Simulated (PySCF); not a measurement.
Gas-phase reaction: N2H2 = N2 + 2 H

Energies from PySCF, thermal terms from the rigid-rotor harmonic-oscillator model, ideal gas at 1 bar. 'Table' is the NASA 1993 thermochemical table (part measured, part estimated). † marks an energy on the PBE0/def2-TZVP geometry and frequencies; other levels use their own. Open shells (unrestricted): H (multiplicity 2); the rest are closed-shell singlets. The table's entry may be an old estimate for N2H2 (not checked at source).

PBE0/def2-TZVP gives ΔH°(298 K) = 240.7 kJ.

Q: What does PBE0/def2-QZVP† give, and where does the table lie?

A: PBE0/def2-QZVP†: 246.1 kJ. Table: 224.1 kJ.
